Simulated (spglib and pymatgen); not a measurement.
Film: Tm2GaNi2, Immm (No. 71), a = 4.1443 Å, b = 5.2602 Å, c = 8.0096 Å, α = β = γ = 90.00°.

Substrate: Pt, Fm-3m (No. 225), a = b = c = 3.9432 Å, α = β = γ = 90.00°; face (110).

**Question.** Find a small coincidence cell for low-index faces of Tm2GaNi2 on Pt (110), and its misfit.

**Answer.** One answer among several that fit: lattice matching after Zur and McGill, cells up to 250 Å², about 3 % in length and 1 % in angle, strain as put on the film; geometry alone, chemistry at the interface ignored.

```tsv
film face	film meshes	substrate meshes	area (Å²)	side 1 (Å)	side 2 (Å)	angle (°)	strain 1 (%)	strain 2 (%)
(100)	none	–	–	–	–	–	–	–
(010)	2	6	66.0	7.89	8.36	90.0	-1.5	+0.9
(001)	6	12	131.9	8.36	15.77	90.0	+0.9	-0.1
(110)	5	12	131.9	7.89	17.19	76.7	-1.5	-0.2
```

Pt: Coordinates from mp-126 of the Materials Project (computed, not measured).

The structure is the DFT-relaxed one (GGA, GGA+U or r2SCAN) of Materials Project entry mp-1207025. By spglib and pymatgen, symprec 0.01 Å.
